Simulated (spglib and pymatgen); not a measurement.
HoHg2 in P6/mmm

Space group P6/mmm (No. 191); a = 4.8737 Å, b = 4.8737 Å, c = 3.4385 Å, α = 90.00°, β = 90.00°, γ = 120.00°

```csv
atom,site,symmetry,x,y,z
Ho,1a,6/mmm,0.0000,0.0000,0.0000
Hg,2d,-6m2,0.3333,0.6667,0.5000
```

The cell is strained by +3 % along [110]; perpendicular directions and fractional coordinates are kept.

Which space group has the crystal after this change?

Orthorhombic, point group mmm (order 8, from 24), Pearson symbol oS6. Geometry alone; nothing is said of energy. Sites in one of the equivalent settings:

Space group Cmmm (No. 65); a = 5.0200 Å, b = 8.4416 Å, c = 3.4385 Å, α = β = γ = 90.00°

```
atom  site  symmetry       x       y       z
----  ----  --------  ------  ------  ------
Ho      2a       mmm  0.0000  0.0000  0.0000
Hg      4j       m2m  0.5000  0.1667  0.5000
```

Structure: Materials Project mp-11461, relaxed with DFT. Worked out with spglib and pymatgen to 0.01 Å.
